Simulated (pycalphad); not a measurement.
All values are pycalphad results on the COST 507 light-alloy database (1999) (1 atm), not direct measurements. The data set is of 1999 and partly superseded. Phase fractions are per mole of atoms.

**Question.** Give the equilibrium state of Zr-81.99Al (wt.%) at 1450 K.

**Answer.** 
```
T = 1450.00 K, P = 101325 Pa, N = 1 mol of atoms
G = -85783 J/mol, H = 34437 J/mol, S = 82.91 J/(mol K)  (SER reference)
chemical potentials (J/mol): Zr -192161, Al -78873
phase             fraction      x(Zr)      x(Al)
LIQUID              0.8223     0.0202     0.9798
AL3ZR               0.1777     0.2500     0.7500
```

**Question.** Give the equilibrium state of Zr-81.99Al (wt.%) at 925 K.

**Answer.** FCC_A1, fraction 0.758, with 99.75 Al wt.%; AL3ZR, fraction 0.242, with 47.0 Al wt.%.

Database names, with the compositions (at.%) that they take in these runs: AL3ZR: Al 75 Zr 25. FCC_A1 is fcc.
